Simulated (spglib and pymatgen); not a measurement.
# YCo$_{9}$Si$_{2}$: a form to analyse

A powder of YCo$_{9}$Si$_{2}$ is tetragonal.

Simulated powder pattern, Fe Kα, λ = 1.93735 Å (kinematic, ideal powder, no thermal factors, no anomalous dispersion; the 18 strongest lines at most, above 1 %, up to 2θ = 90°):

```json
[
 {"2θ (°)": "23.16", "I/Imax (%)": "8.7"},
 {"2θ (°)": "32.99", "I/Imax (%)": "8.4"},
 {"2θ (°)": "39.59", "I/Imax (%)": "11"},
 {"2θ (°)": "39.84", "I/Imax (%)": "8.7"},
 {"2θ (°)": "43.32", "I/Imax (%)": "8.2"},
 {"2θ (°)": "46.37", "I/Imax (%)": "22"},
 {"2θ (°)": "52.45", "I/Imax (%)": "9.2"},
 {"2θ (°)": "52.65", "I/Imax (%)": "100"},
 {"2θ (°)": "53.35", "I/Imax (%)": "79"},
 {"2θ (°)": "56.76", "I/Imax (%)": "28"},
 {"2θ (°)": "60.94", "I/Imax (%)": "23"},
 {"2θ (°)": "62.12", "I/Imax (%)": "17"},
 {"2θ (°)": "63.37", "I/Imax (%)": "62"},
 {"2θ (°)": "66.10", "I/Imax (%)": "24"},
 {"2θ (°)": "67.23", "I/Imax (%)": "8.4"},
 {"2θ (°)": "72.16", "I/Imax (%)": "8.0"},
 {"2θ (°)": "82.78", "I/Imax (%)": "11"},
 {"2θ (°)": "82.94", "I/Imax (%)": "11"}
]
```

Assign Miller indices and find the cell.

Centring I, a = b = 9.6497 Å, c = 6.2554 Å, α = β = γ = 90.00°. Lines: 23.16° (200), 32.99° (220), 39.59° (301), 39.84° (112), 43.32° (202), 46.37° (321), 52.45° (411), 52.65° (312), 53.35° (420), 56.76° (103), 60.94° (402), 62.12° (213), 63.37° (501)+(431), 66.10° (422), 67.23° (303), 72.16° (323), 82.78° (541), 82.94° (532). The structure behind the pattern has space group I4₁/amd, origin choice 1 (No. 141); the lines alone need not fix it.

Structure: Materials Project mp-1191660, relaxed with DFT. Worked out with spglib and pymatgen to 0.01 Å.
